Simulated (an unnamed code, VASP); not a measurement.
# SiBPC in two plane-wave programs, part 2 of 2

One calculation is typed for both programs; each brings its own data sets. How far apart do they land? Of the first pair: The structure shown is the start of the unnamed-code relaxation below; VASP solves that cell, so the two are compared at the walk's first step.

VASP 6.6.1 and the unnamed code.

So far: The starting structure; the unnamed code: relaxation, LDA.

### Step 3. VASP: single point, LDA, start cell, pair 1

Level of this step: LDA; plane waves and PAW (Si, C, B, P) (VASP).

The same cell, functional (in two slightly different forms), mesh and smearing now go to VASP, with its own data sets.

Lines of VASP's logs that name or quote its potential files are left out.

Input file INCAR:

```
SYSTEM = SiBPC
PREC = Accurate
ENCUT = 520
EDIFF = 1E-06
NELM = 120
ISMEAR = -1
SIGMA = 0.02
LREAL = .FALSE.
ALGO = Normal
GGA = PW92
NBANDS = 48
LORBIT = 11
LWAVE = .FALSE.
LCHARG = .FALSE.
ISIF = 2
LASPH = .TRUE.
GGA_COMPAT = .FALSE.
KPAR = 4
```

Input file POSCAR:

```
SiBPC
1.0
    3.2088510000      0.0000000000      0.0000000000
    0.0000000000      3.2088510000      0.0000000000
    0.0000000000      0.0000000000     17.3960000000
Si C B P
4 4 4 4
Direct
    0.0000000000      0.0000000000      0.0000000000
    0.5000000000      0.5000000000      0.1195677167
    0.0000000000      0.0000000000      0.2391354334
    0.5000000000      0.5000000000      0.3587031501
    0.5000000000      0.0000000000      0.0597838584
    0.0000000000      0.5000000000      0.1793515751
    0.5000000000      0.0000000000      0.2989192918
    0.0000000000      0.5000000000      0.4184870085
    0.0000000000      0.0000000000      0.4782708669
    0.5000000000      0.5000000000      0.6087031501
    0.0000000000      0.0000000000      0.7391354334
    0.5000000000      0.5000000000      0.8695677167
    0.5000000000      0.0000000000      0.5434870085
    0.0000000000      0.5000000000      0.6739192918
    0.5000000000      0.0000000000      0.8043515751
    0.0000000000      0.5000000000      0.9347838584
```

Input file KPOINTS:

```
Automatic mesh
0
Gamma
8 8 2
0 0 0
```

PAW data sets: Si, C, B and P (LDA family, release 64).

Started as:

```bash
mpirun -np 4 vasp_std
```

Numbers of over 12 decimals in the logs are rounded to 6 here.

The log of the run:

```text
[banner, memory and clock lines left out]
running    4 mpi-ranks, on    1 nodes
 distrk:  each k-point on    1 cores,    4 groups
 distr:  one band on    1 cores,    1 groups

 POSCAR found type information on POSCAR SiC B P
 POSCAR found :  4 types and      16 ions
|                                                                             |
|               ----> ADVICE to this user running VASP <----                  |
|                                                                             |
|     You enforced a specific xc type in the INCAR file but a different       |
|     [... a line on the potential file left out ...]
|     I HOPE YOU KNOW WHAT YOU ARE DOING!                                     |
|                                                                             |

 LDA part: xc-table for (Slater(with rela. corr.)+PW92), standard interpolation
 POSCAR, INCAR and KPOINTS ok, starting setup
 FFT: planning ... GRIDC
 FFT: planning ... GRID_SOFT
 FFT: planning ... GRID
 WAVECAR not read
 entering main loop
       N       E                     dE             d eps       ncg     rms          rms(c)
DAV:   1     0.167783959641E+03    0.16778E+03   -0.28349E+04  4800   0.118E+03
DAV:   2    -0.113642713478E+03   -0.28143E+03   -0.26322E+03  6080   0.209E+02
DAV:   3    -0.130349641251E+03   -0.16707E+02   -0.16524E+02  6160   0.481E+01
DAV:   4    -0.130660575724E+03   -0.31093E+00   -0.30974E+00  6120   0.739E+00
DAV:   5    -0.130668442694E+03   -0.78670E-02   -0.78608E-02  6016   0.110E+00    0.226E+01
DAV:   6    -0.120424555882E+03    0.10244E+02   -0.21156E+01  6560   0.218E+01    0.123E+01
DAV:   7    -0.120432666668E+03   -0.81108E-02   -0.11956E+01  5856   0.117E+01    0.538E+00
DAV:   8    -0.120200149416E+03    0.23252E+00   -0.77089E-01  5808   0.344E+00    0.237E+00
DAV:   9    -0.120172892853E+03    0.27257E-01   -0.18505E-01  5928   0.172E+00    0.722E-01
DAV:  10    -0.120171285771E+03    0.16071E-02   -0.13262E-02  6280   0.542E-01    0.301E-01
DAV:  11    -0.120171189523E+03    0.96248E-04   -0.78346E-03  5896   0.311E-01    0.150E-01
DAV:  12    -0.120171008751E+03    0.18077E-03   -0.12362E-03  6136   0.174E-01    0.580E-02
DAV:  13    -0.120170990939E+03    0.17812E-04   -0.30085E-04  6128   0.931E-02    0.319E-02
DAV:  14    -0.120170992903E+03   -0.19636E-05   -0.42990E-05  6088   0.292E-02    0.180E-02
DAV:  15    -0.120170992354E+03    0.54925E-06   -0.96126E-06  6080   0.144E-02
   1 F= -.12017099E+03 E0= -.12017009E+03  d E =-.179925E-02
```

Parts of OUTCAR (step 3):

```text
ion  position               nearest neighbor table
   1  0.000  0.000  0.000-   5 1.91   5 1.91  16 1.97  16 1.97   2 3.08   2 3.08   2 3.08   2 3.08

  LATTYP: Found a simple tetragonal cell.
 ALAT       =     3.2088510000
 C/A-ratio  =     5.4212551471

 Subroutine GETGRP returns: Found  4 space group operations
 (whereof  4 operations were pure point group operations)

The static configuration has the point symmetry C_2v.

 Found     50 irreducible k-points:

   k-points           NKPTS =     50   k-points in BZ     NKDIM =     50   number of bands    NBANDS=     48

   dimension x,y,z NGX =    24 NGY =   24 NGZ =  140
   dimension x,y,z NGXF=    48 NGYF=   48 NGZF=  280

   ENCUT  =  520.0 eV  38.22 Ry    6.18 a.u.   5.97  5.97 32.35*2*pi/ulx,y,z

   NELECT =      64.0000    total number of electrons

 k-points in reciprocal lattice and weights: Automatic mesh
   0.00000000  0.00000000  0.00000000       0.008
   0.12500000  0.00000000  0.00000000       0.016
   0.00000000  0.12500000  0.00000000       0.016
   0.25000000  0.00000000  0.00000000       0.016
   0.00000000  0.25000000  0.00000000       0.016
   0.37500000  0.00000000  0.00000000       0.016
   0.00000000  0.37500000  0.00000000       0.016
   0.50000000  0.00000000  0.00000000       0.008
   0.00000000  0.50000000  0.00000000       0.008
[...]
-0.37500000  0.50000000  0.50000000       0.016
   0.50000000  0.50000000  0.50000000       0.008

 average (electrostatic) potential at core
       1 -84.0193       2 -83.5587       3 -82.7545       4 -81.8354       5 -51.1573
       6 -50.2746       7 -49.4476       8 -49.1384       9 -28.7612      10 -29.0732
      11 -29.8360      12 -30.6762      13 -80.8994      14 -81.7446      15 -82.4656
      16 -82.9064

 E-fermi :   8.2123

 k-point     1 :       0.0000    0.0000    0.0000
  band No.  band energies     occupation
    ...
     27       6.5818      2.00000
     28       6.7099      2.00000
     29       6.8495      2.00000
     30       7.1373      2.00000
     31       7.9607      1.99999
     32       8.2855      0.05013
     33       8.3395      0.00344
     34       8.5148      0.00000
     35       8.9574      0.00000
     36       9.5272      0.00000
    ...

 k-point     2 :       0.1250    0.0000    0.0000
  band No.  band energies     occupation
    ...
     29       6.7326      2.00000
     30       7.3664      2.00000
     31       7.9505      2.00000
     32       7.9920      1.99997
     33       8.1303      1.96736
     34       9.3583      0.00000
     35       9.5198      0.00000
     36      10.1332      0.00000
     37      10.4472      0.00000
     38      10.5232      0.00000
    ...

 k-point     3 :       0.0000    0.1250    0.0000
  band No.  band energies     occupation
    ...
     27       6.4643      2.00000
     28       6.5866      2.00000
     29       6.8904      2.00000
     30       7.6280      2.00000
     31       8.0899      1.99561
     32       8.2710      0.10055
     33       8.4495      0.00001
     34       8.6230      0.00000
     35       9.8071      0.00000
     36       9.9922      0.00000
    ...

  Total      -14.0488313      0.7680523      0.9970492      0.0000000      0.0000000      0.0000000
  in kB     -125.6615110      6.8699393      8.9182304      0.0000000      0.0000000      0.0000000
  external PRESSURE =     -36.6244471 kB  Pullay stress =       0.0000000 kB

  energy-cutoff  :      520.00
  volume of cell :      179.12
      direct lattice vectors                 reciprocal lattice vectors
     3.208851000  0.000000000  0.000000000     0.311638029  0.000000000  0.000000000
     0.000000000  3.208851000  0.000000000     0.000000000  0.311638029  0.000000000
     0.000000000  0.000000000 17.396000000     0.000000000  0.000000000  0.057484479

 POSITION                                       TOTAL-FORCE (eV/Angst)
 -----------------------------------------------------------------------------------
      0.00000      0.00000      0.00000         0.000000      0.000000      6.988699
      1.60443      1.60443      2.08000         0.000000      0.000000      0.957455
      0.00000      0.00000      4.16000         0.000000      0.000000      1.000268
      1.60443      1.60443      6.24000         0.000000      0.000000      1.417213
      1.60443      0.00000      1.04000         0.000000      0.000000     -0.755548
      0.00000      1.60443      3.12000         0.000000      0.000000     -1.022994
      1.60443      0.00000      5.20000         0.000000      0.000000     -0.938330
      0.00000      1.60443      7.28000         0.000000      0.000000      1.921074
      0.00000      0.00000      8.32000         0.000000      0.000000     -2.419799
      1.60443      1.60443     10.58900         0.000000      0.000000      0.045334
      0.00000      0.00000     12.85800         0.000000      0.000000      0.164258
      1.60443      1.60443     15.12700         0.000000      0.000000     -0.246572
      1.60443      0.00000      9.45450         0.000000      0.000000     -0.109114
      0.00000      1.60443     11.72350         0.000000      0.000000     -0.124731
      1.60443      0.00000     13.99250         0.000000      0.000000     -0.123227
      0.00000      1.60443     16.26150         0.000000      0.000000     -6.753985
 -----------------------------------------------------------------------------------
    total drift:                                0.000000      0.000000     -0.000469

  FREE ENERGIE OF THE ION-ELECTRON SYSTEM (eV)
  ---------------------------------------------------
  free  energy   TOTEN  =      -120.1709923537 eV

  energy  without entropy=     -120.1691931061  energy(sigma->0) =     -120.17009273

 total charge
# of ion       s       p       d       tot
------------------------------------------
    1        0.757   1.125   0.000   1.882
    2        0.711   0.947   0.000   1.658
    3        0.712   0.947   0.000   1.659
    4        0.715   0.944   0.000   1.659
    5        0.833   1.660   0.000   2.493
    6        0.827   1.669   0.000   2.496
    7        0.827   1.667   0.000   2.495
    8        0.816   1.526   0.000   2.341
    9        0.630   1.107   0.000   1.737
   10        0.663   1.275   0.000   1.939
   11        0.663   1.277   0.000   1.940
   12        0.668   1.267   0.000   1.935
   13        1.000   1.575   0.000   2.575
   14        0.997   1.574   0.000   2.571
   15        0.996   1.577   0.000   2.573
   16        1.020   1.776   0.000   2.796
--------------------------------------------------
tot         12.836  21.915   0.000  34.751

[... 3 further parts left out ...]
```

The run ends at a pressure of -3.66 GPa, with forces up to 7.0 eV/Å.

### Step 4. Side by side

Known differences besides the potentials themselves: the cutoff is 420 eV in the unnamed code and 520 eV in VASP; VASP's log shows a relativistic correction to its local exchange, the unnamed code's none. Total energies have different zeros and are not compared.

Forces on 7 of the 16 atoms, those with the largest forces and the largest differences (eV/Å; atoms numbered as in POSCAR):

| atom | unnamed code x, y, z | VASP x, y, z |
| --- | --- | --- |
| Si1 | 0.000, 0.000, 7.056 | 0.000, 0.000, 6.989 |
| Si3 | 0.000, 0.000, 1.006 | 0.000, 0.000, 1.000 |
| Si4 | 0.000, 0.000, 1.418 | 0.000, 0.000, 1.417 |
| C6 | 0.000, 0.000, -1.028 | 0.000, 0.000, -1.023 |
| C8 | 0.000, 0.000, 1.917 | 0.000, 0.000, 1.921 |
| B9 | 0.000, 0.000, -2.439 | 0.000, 0.000, -2.420 |
| P16 | 0.000, 0.000, -6.795 | 0.000, 0.000, -6.754 |

The forces differ by 12 meV/Å r.m.s., which is 0.8 % of the r.m.s. force of 1.518 eV/Å (both taken over all components).

### Step 5. The unnamed code: relaxation, LDA

This run makes the geometry at which the two programs are then compared.

The structure compared here is the end of the unnamed-code relaxation.

This is the run of step 2 again, met here at its other cell.

### Step 6. VASP: single point, LDA, cell relaxed in part, pair 2

The same cell, functional (in two slightly different forms), mesh and smearing now go to VASP, with its own data sets.

INCAR, as its differences from that of step 3:

```diff
@@ -2,3 +2,3 @@
 PREC = Accurate
-ENCUT = 520
+ENCUT = 600
 EDIFF = 1E-06
```

Input file POSCAR:

```
SiBPC
1.0
    3.2088505730      0.0000000000      0.0000000000
    0.0000000000      3.2088505730      0.0000000000
    0.0000000000      0.0000000000     17.3849188768
Si C B P
4 4 4 4
Direct
    0.0000000000      0.0000000000      0.0100513539
    0.5000000000      0.5000000000      0.1285809064
    0.0000000000      0.0000000000      0.2484727887
    0.5000000000      0.5000000000      0.3672767151
    0.5000000000      0.0000000000      0.0657995279
    0.0000000000      0.5000000000      0.1854411443
    0.5000000000      0.0000000000      0.3051220618
    0.0000000000      0.5000000000      0.4251866638
    0.0000000000      0.0000000000      0.4720737419
    0.5000000000      0.5000000000      0.6028103583
    0.0000000000      0.0000000000      0.7315059782
    0.5000000000      0.5000000000      0.8598524860
    0.5000000000      0.0000000000      0.5389540667
    0.0000000000      0.5000000000      0.6667758513
    0.5000000000      0.0000000000      0.7952803307
    0.0000000000      0.5000000000      0.9229829600
```

KPOINTS is that of step 3.

Started as:

```bash
mpirun -np 4 vasp_std
```

The log of the run:

```text
[banner, memory and clock lines left out]
running    4 mpi-ranks, on    1 nodes
[...]
[... a notice as in an earlier step ...]

 LDA part: xc-table for (Slater(with rela. corr.)+PW92), standard interpolation
 POSCAR, INCAR and KPOINTS ok, starting setup
[...]
entering main loop
       N       E                     dE             d eps       ncg     rms          rms(c)
DAV:   1     0.188959801840E+03    0.18896E+03   -0.31004E+04  4800   0.133E+03
DAV:   2    -0.113858140971E+03   -0.30282E+03   -0.28339E+03  6040   0.222E+02
DAV:   3    -0.132233169440E+03   -0.18375E+02   -0.18159E+02  6152   0.512E+01
DAV:   4    -0.132583942868E+03   -0.35077E+00   -0.34924E+00  6128   0.790E+00
[...]
DAV:  14    -0.121779604531E+03    0.33187E-03   -0.91681E-04  6616   0.231E-01    0.191E-02
DAV:  15    -0.121779620874E+03   -0.16344E-04   -0.22661E-04  5752   0.585E-02    0.332E-02
DAV:  16    -0.121779621113E+03   -0.23832E-06   -0.68963E-06  6008   0.108E-02
   1 F= -.12177962E+03 E0= -.12177870E+03  d E =-.183763E-02
```

From OUTCAR (step 6):

```text
  Total      -12.3098942    -10.9273079     -0.1386375      0.0000000      0.0000000      0.0000000
  in kB     -110.1775848    -97.8029840     -1.2408507      0.0000000      0.0000000      0.0000000
  external PRESSURE =     -69.7404732 kB  Pullay stress =       0.0000000 kB

 POSITION                                       TOTAL-FORCE (eV/Angst)
 -----------------------------------------------------------------------------------
      0.00000      0.00000      0.17474         0.000000      0.000000     -0.028214
      1.60443      1.60443      2.23537         0.000000      0.000000     -0.008258
      0.00000      0.00000      4.31968         0.000000      0.000000     -0.001272
      1.60443      1.60443      6.38508         0.000000      0.000000     -0.003152
      1.60443      0.00000      1.14392         0.000000      0.000000      0.003261
      0.00000      1.60443      3.22388         0.000000      0.000000      0.008297
      1.60443      0.00000      5.30452         0.000000      0.000000      0.009161
      0.00000      1.60443      7.39184         0.000000      0.000000      0.002467
      0.00000      0.00000      8.20696         0.000000      0.000000      0.011286
      1.60443      1.60443     10.47981         0.000000      0.000000     -0.004518
      0.00000      0.00000     12.71717         0.000000      0.000000     -0.005778
      1.60443      1.60443     14.94847         0.000000      0.000000      0.007109
      1.60443      0.00000      9.36967         0.000000      0.000000      0.010341
      0.00000      1.60443     11.59184         0.000000      0.000000      0.008402
      1.60443      0.00000     13.82588         0.000000      0.000000     -0.001739
      0.00000      1.60443     16.04598         0.000000      0.000000     -0.007393
 -----------------------------------------------------------------------------------
    total drift:                               -0.000000     -0.000000     -0.000396

  FREE ENERGIE OF THE ION-ELECTRON SYSTEM (eV)
  ---------------------------------------------------
  free  energy   TOTEN  =      -121.7796211126 eV

  energy  without entropy=     -121.7777834852  energy(sigma->0) =     -121.77870230

[... 1 part as in an earlier step ...]

[... 2 further parts left out ...]
[key lines of the parts left out:]
E-fermi :   8.4383
```

The run ends at a pressure of -6.97 GPa, with forces up to 0.028 eV/Å.

### Step 7. Comparison

What differs besides the data sets and the points named for the pairs above, as far as they apply: the cutoff is 420 eV in the unnamed code and 600 eV in VASP; the unnamed code's pressure holds a Pulay correction, VASP's none. Total energies have different zeros and are not compared.

Compared:

| quantity | unnamed code | VASP | difference |
| --- | --- | --- | --- |
| pressure (GPa) | -6.82 | -6.97 | +0.15 |

The largest component of a force difference here is 23 meV/Å.

### Step 8. Summary of results

| Item | Value |
| --- | --- |
| r.m.s. force difference (single point, LDA, start cell, pair 1) | 0.79 % of the r.m.s. force |
| difference in pressure (single point, LDA, cell relaxed in part, pair 2) | 0.15 GPa |

In words: The r.m.s. force difference is 0.79 % of the r.m.s. force (single point, LDA, start cell, pair 1), within the 3 % picked in this series as the mark of a large difference. How closely two codes agree says nothing of how well the functional describes the real material.

[Lines on the potential files, build, host, timing and source positions are cut from VASP's logs without a mark.]

[Logs are printed without paths, hosts, clocks, repeated set-up lines and the standing remarks that a program may print on its own settings, such as how far it seeks lower states.]

[Hosts, paths, dates, database ids (printed as entryN), source tags and the programs' standing remarks are cut or masked in the printed files.]

[VASP runs that did not converge can be left out without a line of their own.]
